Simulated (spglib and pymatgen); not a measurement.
A powder of SrLiCrF$_{6}$ is trigonal.

Simulated powder pattern, Cu Kα, λ = 1.54184 Å (kinematic, ideal powder, no thermal factors, no anomalous dispersion; the 18 strongest lines at most, above 1 %, up to 2θ = 90°):

| 2θ (°) | I/Imax (%) |
|---|---|
| 19.39 | 13 |
| 21.16 | 27 |
| 25.80 | 100 |
| 32.16 | 6.0 |
| 33.91 | 14 |
| 38.10 | 26 |
| 39.36 | 8.3 |
| 39.53 | 11 |
| 43.09 | 21 |
| 48.86 | 45 |
| 55.93 | 22 |
| 56.20 | 9.0 |
| 60.68 | 16 |
| 67.28 | 7.5 |
| 77.29 | 9.0 |
| 77.52 | 8.1 |
| 81.51 | 7.8 |
| 81.84 | 4.6 |

### Question
Index the lines and give the lattice centring and cell parameters.

### Answer
Centring P, a = 5.2872 Å, b = 5.2872 Å, c = 10.5152 Å, α = 90.00°, β = 90.00°, γ = 120.00°. Lines: 19.39° (1 0 -1 0), 21.16° (1 0 -1 1), 25.80° (1 0 -1 2), 32.16° (1 0 -1 3), 33.91° (1 1 -2 0), 38.10° (1 1 -2 2)+(2 -1 -1 2), 39.36° (2 0 -2 0), 39.53° (1 0 -1 4), 43.09° (2 0 -2 2), 48.86° (2 -1 -1 4)+(1 1 -2 4), 55.93° (3 -1 -2 2)+(2 1 -3 2), 56.20° (1 0 -1 6), 60.68° (3 0 -3 0), 67.28° (2 0 -2 6), 77.29° (3 1 -4 2)+(4 -1 -3 2), 77.52° (2 1 -3 6)+(3 -1 -2 6), 81.51° (2 2 -4 4)+(4 -2 -2 4), 81.84° (1 1 -2 8)+(2 -1 -1 8). The structure behind the pattern has space group P-31c (No. 163); the lines alone need not fix it.

Coordinates from mp-1208634 of the Materials Project (computed, not measured). Analysis: spglib and pymatgen, 0.01 Å.
